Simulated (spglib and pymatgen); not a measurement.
LiSm2OsO6: monoclinic, a = 5.4167 Å, b = 5.8239 Å, c = 9.3944 Å, α = 90.00°, β = 124.47°, γ = 90.00°.

Task: Give the spacings of the planes (3 -2 -1) and (3 -2 2) and the angle between them.

Result: d(3 -2 -1) = 1.432 Å, d(3 -2 2) = 1.096 Å, angle between normals 23.3°; both lie in the zone [-2 -3 0].

Task: Give the spacings of the planes (-2 3 3) and (3 1 -1) and the angle between them.

Result: d(-2 3 3) = 1.544 Å, d(3 1 -1) = 1.583 Å, angle between normals 101.6°; both lie in the zone [-6 7 -11].

Task: Give the spacings of the planes (0 -1 1) and (1 2 -2) and the angle between them.

Result: d(0 -1 1) = 4.655 Å, d(1 2 -2) = 2.430 Å, angle between normals 149.2°; both lie in the zone [011].

Coordinates from mp-12448 of the Materials Project (computed, not measured). (spglib and pymatgen; tolerance 0.01 Å.)
